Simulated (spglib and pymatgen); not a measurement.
## Li₂CrFeO₄ structure problem

Space group C2/m (No. 12); a = 9.892 Å, b = 2.975 Å, c = 5.152 Å, α = 90.00°, β = 99.97°, γ = 90.00°

```json
[
 {"atom": "Li", "site": "4i", "symmetry": "m", "x": "0.2508", "y": "0.0000", "z": "0.2512"},
 {"atom": "Cr", "site": "2c", "symmetry": "2/m", "x": "0.5000", "y": "0.5000", "z": "0.5000"},
 {"atom": "Fe", "site": "2b", "symmetry": "2/m", "x": "0.0000", "y": "0.5000", "z": "0.0000"},
 {"atom": "O", "site": "4i", "symmetry": "m", "x": "0.1143", "y": "0.0000", "z": "0.8698"},
 {"atom": "O", "site": "4i", "symmetry": "m", "x": "0.1128", "y": "0.5000", "z": "0.3724"}
]
```

Q: With the formal charges Li +1, Cr +3, Fe +3, O -2, give the electrostatic site potentials and the Ewald energy per formula unit.

A: Ewald energy -210.37 eV per Li2CrFeO4 (-20297 kJ/mol). Potentials: Li (4i) -16.05 V, Cr (2c) -31.99 V, Fe (2b) -31.69 V, O (4i at 0.114, 0.000, 0.870) 24.65 V, O (4i at 0.113, 0.500, 0.372) 24.75 V (zero of potential: the cell average). This is the point-charge term alone, without repulsion, polarisation or covalency.

Structure: Materials Project mp-768945, relaxed with DFT. Worked out with spglib and pymatgen to 0.01 Å.
